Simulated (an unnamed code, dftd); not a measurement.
Reaction: C4H5 (SMILES C1[C@]2C[C@@H]12, doublet) → C4H5 (SMILES C1=CC[CH]1, doublet)
Each species at its own B3LYP-D3(BJ)/def2-TZVP minimum (unnamed code).

Quantity: isomerisation energy (electronic), in kJ/mol. Radicals and triplets start from unrestricted determinants; spin-orbit coupling is neglected. Cores are frozen in correlated methods. No relativity. Double hybrids freeze cores in their MP2 part. The UHF reference of C4H5 ([CH]1C=CC1, doublet) is spin-contaminated (<S^2> up to 0.21 over the pure value in the sets run).

```
level                            program  isomerisation energy (kJ/mol)
------------------------  --------------  -----------------------------
PBE0-D3(BJ)/def2-TZVPD   unnamed + dftd3                         -146.3
B2PLYP-D3(BJ)/def2-TZVPD  unnamed + dftd3                         -155.0
B2GP-PLYP/def2-TZVPD             unnamed                         -151.7
MP2/cc-pVDZ                      unnamed                         -122.3
CCSDT(Q)/cc-pVDZ                 unnamed                         -157.8
```
